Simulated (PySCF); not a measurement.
Gas-phase reaction: In(CH3)3 ⇌ InH3 + C3H6 (cyclic)

Method: PySCF energies plus ideal-gas RRHO corrections (1 bar). † marks an energy on the PBE0/def2-TZVP geometry and frequencies; other levels use their own. CCSD(T) freezes the core. All species are closed-shell singlets. In: scalar-relativistic def2 core potential, no spin-orbit coupling. InH3: computed as isolated molecules; such fragments, hydroxides, amides, oligomers or adducts are transient or little studied in the gas. CCSD(T) isn't extrapolated to the basis-set limit.

PBE0/def2-SVP† gives ΔH°(298 K) = 142 kJ.

Question: What do CCSD(T)/def2-SVP†, HF/def2-TZVP†, PBE0/def2-TZVP give?

Answer: CCSD(T)/def2-SVP†: 142 kJ; HF/def2-TZVP†: 131 kJ; PBE0/def2-TZVP: 160 kJ. For scale, ΔH°(298 K) is 142 kJ at this level, 164 kJ at ωB97M-V/def2-TZVP†, and runs from 131 to 196 kJ over the 15 levels computed.
